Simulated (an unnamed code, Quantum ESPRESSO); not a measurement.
# Band offsets of the AlAs/ZnSe(110) superlattice, 5 + 5 layers, a = 5.62 Å, part 2 of 7

Wanted: the band alignment of the AlAs/ZnSe(110) superlattice, 5 + 5 layers, a = 5.62 Å.

Quantum ESPRESSO 7.5; plane-wave DFT, LDA, GBRV ultrasoft pseudopotentials; cross-check by the unnamed code with PAW datasets.

So far. Step 3 (Self-consistent run of bulk AlAs): The run needed 7 iterations to bring the estimated error under 1e-07 Ry.

## 4. Bands along a path of bulk AlAs

A bands run reads the converged density and follows the path given under K_POINTS.

Contents of a.bands.in:

```
&control
  prefix = 'a.bands'
  outdir = './out'
  pseudo_dir = './pseudo'
  calculation = 'bands'
/
&system
  ibrav = 0
  nat = 4
  ntyp = 2
  ecutwfc = 40
  ecutrho = 200
  occupations = 'smearing'
  smearing = 'fd'
  degauss = 0.002
  nbnd = 16
/
&electrons
  conv_thr = 1e-07
  mixing_beta = 0.5
  electron_maxstep = 120
/
ATOMIC_SPECIES
  Al  26.9815  al_lda_v1.uspp.F.UPF
  As  74.9216  as_lda_v1.uspp.F.UPF
CELL_PARAMETERS angstrom
  5.62000000000000 0.00000000000000 0.00000000000000
  0.00000000000000 3.97394011026840 0.00000000000000
  0.00000000000000 0.00000000000000 3.97394011026840
ATOMIC_POSITIONS crystal
  Al  0.000000000000 0.000000000000 0.000000000000
  As  0.250000000000 0.500000000000 0.000000000000
  Al  0.500000000000 0.500000000000 0.500000000000
  As  0.750000000000 0.000000000000 0.500000000000
K_POINTS crystal_b
6
  0.0000000000 0.0000000000 0.0000000000 20
  1.0000000000 0.0000000000 0.0000000000 1
  0.0000000000 0.0000000000 0.0000000000 20
  0.5000000000 0.0000000000 0.5000000000 1
  0.0000000000 0.0000000000 0.0000000000 20
  0.0000000000 0.5000000000 0.5000000000 1
```

The run is started by

```sh
$ cp -r out/a.save out/a.bands.save
$ cp out/a.xml out/a.bands.xml
$ OMP_NUM_THREADS=1 mpirun -n 4 pw.x -nk 4 -in a.bands.in > a.bands.out
```

Output:

```text
[banner, memory and clock lines left out]
Program PWSCF v.7.5 starts

          URL

     Atomic positions and unit cell read from directory:
     ./out/a.bands.save/

     Found identity + (  0.5000 -0.5000 -0.5000) symmetry
     This is a supercell, fractional translations are disabled
     Message from routine setup:
     using ibrav=0 with symmetry is DISCOURAGED, use correct ibrav instead

     G-vector sticks info

     bravais-lattice index     =            0
     lattice parameter (alat)  =      10.6203  a.u.
     unit-cell volume          =     598.9293 (a.u.)^3
     number of atoms/cell      =            4
     number of atomic types    =            2
     number of electrons       =        16.00
     number of Kohn-Sham states=           16
     kinetic-energy cutoff     =      40.0000  Ry
     charge density cutoff     =     200.0000  Ry
     Exchange-correlation= SLA  PZ   NOGX NOGC
                           (   1   1   0   0   0   0   0)

     celldm(1)=  10.620261  celldm(2)=   0.000000  celldm(3)=   0.000000
     celldm(4)=   0.000000  celldm(5)=   0.000000  celldm(6)=   0.000000

     crystal axes: (cart. coord. in units of alat)
               a(1) = (   1.000000   0.000000   0.000000 )
               a(2) = (   0.000000   0.707107   0.000000 )
               a(3) = (   0.000000   0.000000   0.707107 )

     reciprocal axes: (cart. coord. in units 2 pi/alat)
               b(1) = (  1.000000  0.000000  0.000000 )
               b(2) = (  0.000000  1.414214  0.000000 )
               b(3) = (  0.000000  0.000000  1.414214 )

     PseudoPot. # 1 for Al read from file:
     ./pseudo/al_lda_v1.uspp.F.UPF
     Pseudo is Ultrasoft + core correction, Zval =  3.0
     Generated by new atomic code, or converted to UPF format
     Using radial grid of  893 points,  3 beta functions with:
                l(1) =   0
                l(2) =   1
                l(3) =   2
     Q(r) pseudized with  8 coefficients,  rinner =    0.900   0.900   0.900
                                                       0.900   0.900

     PseudoPot. # 2 for As read from file:
     ./pseudo/as_lda_v1.uspp.F.UPF
     Pseudo is Ultrasoft + core correction, Zval =  5.0
     Generated by new atomic code, or converted to UPF format
     Using radial grid of  875 points,  6 beta functions with:
                l(1) =   0
                l(2) =   0
                l(3) =   1
                l(4) =   1
                l(5) =   2
                l(6) =   2
     Q(r) pseudized with  8 coefficients,  rinner =    1.300   1.300   1.300
                                                       1.300   1.300

     atomic species   valence    mass     pseudopotential
     Al                3.00    26.98150     Al( 1.00)
     As                5.00    74.92160     As( 1.00)

      8 Sym. Ops. (no inversion) found

   Cartesian axes

     site n.     atom                  positions (alat units)
         1        Al     tau(   1) = (   0.0000000   0.0000000   0.0000000  )
         2        As     tau(   2) = (   0.2500000   0.3535534   0.0000000  )
         3        Al     tau(   3) = (   0.5000000   0.3535534   0.3535534  )
         4        As     tau(   4) = (   0.7500000   0.0000000   0.3535534  )

     number of k points=    63  Fermi-Dirac smearing, width (Ry)=  0.0020
                       cart. coord. in units 2pi/alat
        k(    1) = (   0.0000000   0.0000000   0.0000000), wk =   0.0317460
        k(    2) = (   0.0500000   0.0000000   0.0000000), wk =   0.0317460
        k(    3) = (   0.1000000   0.0000000   0.0000000), wk =   0.0317460
        k(    4) = (   0.1500000   0.0000000   0.0000000), wk =   0.0317460
        k(    5) = (   0.2000000   0.0000000   0.0000000), wk =   0.0317460
        k(    6) = (   0.2500000   0.0000000   0.0000000), wk =   0.0317460
        k(    7) = (   0.3000000   0.0000000   0.0000000), wk =   0.0317460
        k(    8) = (   0.3500000   0.0000000   0.0000000), wk =   0.0317460
        k(    9) = (   0.4000000   0.0000000   0.0000000), wk =   0.0317460
        k(   10) = (   0.4500000   0.0000000   0.0000000), wk =   0.0317460
        k(   11) = (   0.5000000   0.0000000   0.0000000), wk =   0.0317460
        k(   12) = (   0.5500000   0.0000000   0.0000000), wk =   0.0317460
        k(   13) = (   0.6000000   0.0000000   0.0000000), wk =   0.0317460
        k(   14) = (   0.6500000   0.0000000   0.0000000), wk =   0.0317460
        k(   15) = (   0.7000000   0.0000000   0.0000000), wk =   0.0317460
        k(   16) = (   0.7500000   0.0000000   0.0000000), wk =   0.0317460
        k(   17) = (   0.8000000   0.0000000   0.0000000), wk =   0.0317460
        k(   18) = (   0.8500000   0.0000000   0.0000000), wk =   0.0317460
        k(   19) = (   0.9000000   0.0000000   0.0000000), wk =   0.0317460
        k(   20) = (   0.9500000   0.0000000   0.0000000), wk =   0.0317460
        k(   21) = (   1.0000000   0.0000000   0.0000000), wk =   0.0317460
        k(   22) = (   0.0000000   0.0000000   0.0000000), wk =   0.0317460
        k(   23) = (   0.0250000   0.0000000   0.0353553), wk =   0.0317460
        k(   24) = (   0.0500000   0.0000000   0.0707107), wk =   0.0317460
        k(   25) = (   0.0750000   0.0000000   0.1060660), wk =   0.0317460
        k(   26) = (   0.1000000   0.0000000   0.1414214), wk =   0.0317460
        k(   27) = (   0.1250000   0.0000000   0.1767767), wk =   0.0317460
        k(   28) = (   0.1500000   0.0000000   0.2121320), wk =   0.0317460
        k(   29) = (   0.1750000   0.0000000   0.2474874), wk =   0.0317460
        k(   30) = (   0.2000000   0.0000000   0.2828427), wk =   0.0317460
        k(   31) = (   0.2250000   0.0000000   0.3181981), wk =   0.0317460
        k(   32) = (   0.2500000   0.0000000   0.3535534), wk =   0.0317460
        k(   33) = (   0.2750000   0.0000000   0.3889087), wk =   0.0317460
        k(   34) = (   0.3000000   0.0000000   0.4242641), wk =   0.0317460
        k(   35) = (   0.3250000   0.0000000   0.4596194), wk =   0.0317460
        k(   36) = (   0.3500000   0.0000000   0.4949747), wk =   0.0317460
        k(   37) = (   0.3750000   0.0000000   0.5303301), wk =   0.0317460
        k(   38) = (   0.4000000   0.0000000   0.5656854), wk =   0.0317460
        k(   39) = (   0.4250000   0.0000000   0.6010408), wk =   0.0317460
        k(   40) = (   0.4500000   0.0000000   0.6363961), wk =   0.0317460
        k(   41) = (   0.4750000   0.0000000   0.6717514), wk =   0.0317460
        k(   42) = (   0.5000000   0.0000000   0.7071068), wk =   0.0317460
        k(   43) = (   0.0000000   0.0000000   0.0000000), wk =   0.0317460
        k(   44) = (   0.0000000   0.0353553   0.0353553), wk =   0.0317460
[...]
-7.1263  -5.2692  -0.5506   2.2411   2.6898   3.7663   4.7227   4.7228
     6.4678   7.4834   7.5504   9.3003   9.3003   9.3072  13.4580  13.4581

          k = 0.1250 0.0000 0.1768 (  2561 PWs)   bands (ev):

    -7.0704  -5.3059  -0.4761   2.1095   2.7442   3.3630   4.6672   4.6673
     6.5932   7.5883   7.8583   9.3927   9.3927   9.5109  13.3019  13.3020

          k = 0.1500 0.0000 0.2121 (  2573 PWs)   bands (ev):

    -7.0030  -5.3472  -0.4031   1.9956   2.8098   2.9520   4.6054   4.6055
     6.7218   7.6200   8.2231   9.4885   9.4885   9.7924  13.1417  13.1753

          k = 0.1750 0.0000 0.2475 (  2564 PWs)   bands (ev):

    -6.9248  -5.3912  -0.3427   1.9163   2.5412   2.8857   4.5396   4.5397
     6.8557   7.5976   8.6322   9.5785   9.5786  10.1301  12.6264  13.0390

          k = 0.2000 0.0000 0.2828 (  2571 PWs)   bands (ev):

    -6.8365  -5.4365  -0.3060   1.8865   2.1360   2.9712   4.4722   4.4723
     6.9963   7.5422   9.0736   9.6539   9.6539  10.5010  12.1189  12.6117

          k = 0.2250 0.0000 0.3182 (  2573 PWs)   bands (ev):

    -6.7392  -5.4818  -0.3009   1.7407   1.9158   3.0652   4.4049   4.4050
     7.1437   7.4693   9.5322   9.7074   9.7075  10.8870  11.6333  12.1943

          k = 0.2500 0.0000 0.3536 (  2574 PWs)   bands (ev):

    -6.6342  -5.5258  -0.3283   1.3587   2.0063   3.1663   4.3395   4.3396
     7.2960   7.3890   9.7355   9.7355   9.9714  11.2062  11.2723  11.7920

          k = 0.2750 0.0000 0.3889 (  2562 PWs)   bands (ev):

    -6.5231  -5.5676  -0.3826   0.9934   2.1521   3.2728   4.2773   4.2774
     7.3078   7.4483   9.7387   9.7388  10.2109  11.0190  11.4087  11.6402

          k = 0.3000 0.0000 0.4243 (  2564 PWs)   bands (ev):

    -6.4080  -5.6065  -0.4545   0.6481   2.3429   3.3826   4.2194   4.2195
     7.2295   7.5908   9.7213   9.7213  10.0063  11.0485  11.3198  11.9679

          k = 0.3250 0.0000 0.4596 (  2548 PWs)   bands (ev):

    -6.2914  -5.6417  -0.5347   0.3265   2.5677   3.4932   4.1667   4.1668
     7.1570   7.7044   9.6804   9.6894   9.6894  10.7149  11.7924  12.2269

          k = 0.3500 0.0000 0.4950 (  2549 PWs)   bands (ev):

    -6.1765  -5.6730  -0.6156   0.0325   2.8154   3.6015   4.1199   4.1200
     7.0919   7.7552   9.4083   9.6494   9.6494  10.4121  12.2666  12.3955

          k = 0.3750 0.0000 0.5303 (  2548 PWs)   bands (ev):

    -6.0670  -5.6998  -0.6913  -0.2295   3.0754   3.7041   4.0795   4.0796
     7.0355   7.7022   9.2556   9.6069   9.6070  10.1441  12.4796  12.6452

          k = 0.4000 0.0000 0.5657 (  2554 PWs)   bands (ev):

    -5.9674  -5.7219  -0.7577  -0.4546   3.3356   3.7967   4.0459   4.0460
     6.9885   7.5414   9.2339   9.5667   9.5668   9.9155  12.5077  12.8054

          k = 0.4250 0.0000 0.6010 (  2543 PWs)   bands (ev):

    -5.8825  -5.7393  -0.8119  -0.6375   3.5804   3.8750   4.0196   4.0196
     6.9515   7.3239   9.2962   9.5322   9.5323   9.7311  12.5079  12.7547

          k = 0.4500 0.0000 0.6364 (  2549 PWs)   bands (ev):

    -5.8172  -5.7518  -0.8519  -0.7730   3.7888   3.9349   4.0006   4.0006
     6.9248   7.1127   9.3848   9.5060   9.5060   9.5953  12.4985  12.6301

          k = 0.4750 0.0000 0.6718 (  2545 PWs)   bands (ev):

    -5.7759  -5.7593  -0.8764  -0.8564   3.9330   3.9725   3.9891   3.9892
     6.9088   6.9596   9.4567   9.4896   9.4896   9.5121  12.4895  12.5256

          k = 0.5000 0.0000 0.7071 (  2520 PWs)   bands (ev):

    -5.7618  -5.7618  -0.8847  -0.8845   3.9853   3.9853   3.9853   3.9855
     6.9033   6.9035   9.4839   9.4840   9.4841   9.4841  12.4860  12.4861

          k = 0.0000 0.0000 0.0000 (  2541 PWs)   bands (ev):

    -7.2272  -5.1958  -0.7142   2.5912   2.5912   4.8344   4.8345   4.8345
     6.1306   6.8317   7.0191   9.1032   9.1032   9.1032  13.5546  13.9494

          k = 0.0000 0.0354 0.0354 (  2537 PWs)   bands (ev):

    -7.2187  -5.1950  -0.7074   2.5620   2.5686   4.7363   4.8090   4.8091
     6.1819   6.9348   7.0716   9.0690   9.1412   9.1413  13.6032  13.8230

          k = 0.0000 0.0707 0.0707 (  2543 PWs)   bands (ev):

    -7.1933  -5.1925  -0.6871   2.4791   2.5054   4.4870   4.7357   4.7358
     6.3309   7.1974   7.2244   8.9710   9.2523   9.2523  13.4798  13.7709

          k = 0.0000 0.1061 0.1061 (  2567 PWs)   bands (ev):

    -7.1511  -5.1887  -0.6544   2.3549   2.4134   4.1586   4.6222   4.6224
     6.5654   7.4661   7.5428   8.8215   9.4284   9.4284  13.0623  14.0067

          k = 0.0000 0.1414 0.1414 (  2567 PWs)   bands (ev):

    -7.0925  -5.1839  -0.6108   2.2047   2.3068   3.7948   4.4788   4.4789
     6.8706   7.7822   7.9179   8.6353   9.6591   9.6591  12.6214  13.5917

          k = 0.0000 0.1768 0.1768 (  2581 PWs)   bands (ev):

    -7.0177  -5.1785  -0.5590   2.0440   2.1983   3.4169   4.3152   4.3153
     7.2323   8.1593   8.2835   8.4258   9.9339   9.9339  12.2120  12.9811

          k = 0.0000 0.2121 0.2121 (  2579 PWs)   bands (ev):

    -6.9275  -5.1730  -0.5027   1.8870   2.0981   3.0352   4.1402   4.1403
     7.6373   8.2041   8.5861   8.5970  10.2435  10.2436  11.8854  12.3673

          k = 0.0000 0.2475 0.2475 (  2571 PWs)   bands (ev):

    -6.8225  -5.1681  -0.4472   1.7465   2.0135   2.6552   3.9608   3.9609
     7.9782   8.0719   8.8031   9.0535  10.5804  10.5805  11.7023  11.7686

          k = 0.0000 0.2828 0.2828 (  2569 PWs)   bands (ev):

    -6.7037  -5.1642  -0.3992   1.6344   1.9497   2.2803   3.7825   3.7826
     7.7538   8.5147   8.8523   9.5535  10.9385  10.9385  11.2080  11.7155

          k = 0.0000 0.3182 0.3182 (  2559 PWs)   bands (ev):

    -6.5723  -5.1617  -0.3661   1.5616   1.9102   1.9126   3.6093   3.6094
     7.5351   8.7480   8.9127  10.0748  10.7392  11.2674  11.3129  11.3129

          k = 0.0000 0.3536 0.3536 (  2555 PWs)   bands (ev):

    -6.4298  -5.1608  -0.3542   1.5363   1.5542   1.8968   3.4446   3.4446
     7.3250   8.5450   9.1038  10.4863  10.5246  10.8341  11.7000  11.7000

          k = 0.0000 0.3889 0.3889 (  2543 PWs)   bands (ev):

    -6.2782  -5.1617  -0.3661   1.2072   1.5616   1.9102   3.2906   3.2906
     7.1256   8.2999   8.9127  10.0748  10.7392  11.2674  12.0968  12.0968

          k = 0.0000 0.4243 0.4243 (  2557 PWs)   bands (ev):

    -6.1201  -5.1642  -0.3991   0.8740   1.6343   1.9497   3.1492   3.1493
     6.9386   8.0492   8.5147   9.5535  11.2080  11.8544  12.5007  12.5007

          k = 0.0000 0.4596 0.4596 (  2543 PWs)   bands (ev):

    -5.9586  -5.1681  -0.4471   0.5578   1.7464   2.0135   3.0218   3.0219
     6.7658   7.8132   8.0719   9.0535  11.7686  12.4641  12.9095  12.9095

          k = 0.0000 0.4950 0.4950 (  2546 PWs)   bands (ev):

    -5.7977  -5.1730  -0.5026   0.2625   1.8870   2.0981   2.9097   2.9098
     6.6090   7.6027   7.6373   8.5861  12.3673  13.0855  13.3204  13.3204

          k = 0.0000 0.5303 0.5303 (  2556 PWs)   bands (ev):

    -5.6425  -5.1785  -0.5589  -0.0067   2.0440   2.1983   2.8135   2.8136
     6.4703   7.2323   7.4229   8.1593  12.9811  13.7082  13.7296  13.7296

          k = 0.0000 0.5657 0.5657 (  2570 PWs)   bands (ev):

    -5.4993  -5.1839  -0.6108  -0.2435   2.2046   2.3068   2.7341   2.7341
     6.3522   6.8706   7.2762   7.7822  13.5917  14.1309  14.1309  14.3109

          k = 0.0000 0.6010 0.6010 (  2554 PWs)   bands (ev):

    -5.3754  -5.1887  -0.6543  -0.4404   2.3548   2.4134   2.6718   2.6719
     6.2572   6.5654   7.1629   7.4661  14.1744  14.5126  14.5126  14.8246

          k = 0.0000 0.6364 0.6364 (  2554 PWs)   bands (ev):

    -5.2788  -5.1925  -0.6871  -0.5893   2.4791   2.5054   2.6271   2.6271
     6.1875   6.3309   7.0828   7.2245  14.6876  14.8516  14.8516  15.1012

          k = 0.0000 0.6718 0.6718 (  2568 PWs)   bands (ev):

    -5.2171  -5.1950  -0.7073  -0.6824   2.5619   2.5686   2.6001   2.6002
     6.1450   6.1819   7.0350   7.0716  15.0600  15.1030  15.1031  15.1830

          k = 0.0000 0.7071 0.7071 (  2596 PWs)   bands (ev):

    -5.1958  -5.1958  -0.7144  -0.7140   2.5911   2.5911   2.5911   2.5913
     6.1307   6.1307   7.0191   7.0192  15.1999  15.2000  15.2000  15.2002

     XML data file, pseudopotentials, collected wavefunctions

```

Hardware: 4 MPI ranks of Intel Xeon 6975P-C (Granite Rapids), shared host.

This step gave:

| Item | Value |
| --- | --- |
| valence top, on the run's zero | 4.835 eV |
| conduction bottom, on the run's zero | 6.131 eV |
| gap by band count | 1.296 eV |

Band numbers count within the set of bands kept for display; the cell holds two formula units, so the X point along 001 folds onto the zone centre. The electronic bands at the labelled points (eV, zero at the Fermi level, which the smearing puts inside the gap; v1 is the highest filled band, c1 the lowest empty one):

```tsv
point	v4	v3	v2	v1	c1	c2	c3	c4
L	-1.54	-1.54	-1.54	-1.54	1.38	1.38	3.96	3.96
halfway	-3.52	-2.36	-1.18	-1.18	1.77	1.87	4.21	4.21
Γ	-2.93	-0.69	-0.69	-0.69	0.61	1.31	1.50	3.58
halfway	-3.97	-3.63	-2.08	-2.08	1.80	3.02	3.58	4.96
X	-2.93	-2.93	-2.93	-2.93	0.61	0.61	1.50	1.50
```

## 5. Electrostatic potential of bulk AlAs

plot_num = 11 writes the bare and Hartree potential, whose mean serves as the common reference.

Contents of a.pot.in:

```
&inputpp
  prefix = 'a'
  outdir = './out'
  filplot = 'a.pot.dat'
  plot_num = 11
/
```

The run is started by

```sh
$ OMP_NUM_THREADS=1 mpirun -n 4 pp.x -in a.pot.in > a.pot.out
```

Output:

```text
[banner, memory and clock lines left out]
Program POST-PROC v.7.5 starts

          URL

     ./out/a.save/

     IMPORTANT: XC functional enforced from input :
     Exchange-correlation= PZ
                           (   1   1   0   0   0   0   0)
     Any further DFT definition will be discarded
     Please, verify this is what you really want

     Calling punch_plot, plot_num =  11
     Writing data to file  a.pot.dat
     Message from routine chdens:
     namelist plot not found or invalid, exiting
```

Electrostatic potential energy of an electron; zero at the Fermi level, which the smearing puts inside the gap. Table of potential energy, planar mean by z:

z (Å), potential energy, planar mean (eV) and a bar from the least value:
```
     0.00       9.25 ##############################
     0.11       8.60 ############################
     0.22       6.73 #######################
     0.33       4.02 ################
     0.44       1.16 ########
     0.55      -0.93 ##
     0.66      -1.59 
     0.77      -1.06 #
     0.88      -0.44 ###
     0.99      -0.26 ####
     1.10      -0.44 ###
     1.21      -1.06 #
     1.32      -1.59 
     1.44      -0.93 ##
     1.55       1.16 ########
     1.66       4.02 ################
     1.77       6.73 #######################
     1.88       8.60 ############################
     1.99       9.25 ##############################
     2.10       8.60 ############################
     2.21       6.73 #######################
     2.32       4.02 ################
     2.43       1.16 ########
     2.54      -0.93 ##
     2.65      -1.59 
     2.76      -1.06 #
     2.87      -0.44 ###
     2.98      -0.26 ####
     3.09      -0.44 ###
     3.20      -1.06 #
     3.31      -1.59 
     3.42      -0.93 ##
     3.53       1.16 ########
     3.64       4.02 ################
     3.75       6.73 #######################
     3.86       8.60 ############################
```

## 6. Macroscopic average of bulk AlAs

A running mean over one period damps the atomic wiggles and leaves the mean of this pseudopotential's potential.

Contents of a.avg.in:

```
1
a.pot.dat
1.0
40
3
7.5096584441
```

The run is started by

```sh
$ OMP_NUM_THREADS=1 average.x < a.avg.in > a.avg.out
```

Output:

```text
[banner, memory and clock lines left out]
Program AVERAGE v.7.5 starts

          URL

     Reading header from file  a.pot.dat
     Reading data from file  a.pot.dat
     Output written to file avg.dat

[...]
```

Read from the output:

| Property | Result |
| --- | --- |
| average.x's running mean over the crystal, on the run's own zero | 7.853 eV |
| mean potential by an exact Fourier window over the crystal, on the run's own zero | 7.853 eV |

Electrostatic potential energy of an electron; zero at the Fermi level, which the smearing puts inside the gap; window 3.9739 Å. The potential energy, running mean stays at 2.33 eV for z from 0 to 3.87 Å.

[end of part 2 of 7]

[Logs are printed without paths, hosts, clocks, repeated set-up lines and the standing remarks that a program may print on its own settings, such as how far it seeks lower states.]

[Hosts, paths, dates, database ids (printed as entryN), source tags and the programs' standing remarks are cut or masked in the printed files.]

[Maps of the electrostatic potential energy from the unnamed code leave out the sawtooth potential of an applied field or a dipole correction, so their vacuum need not be flat; planar profiles and work functions include it.]
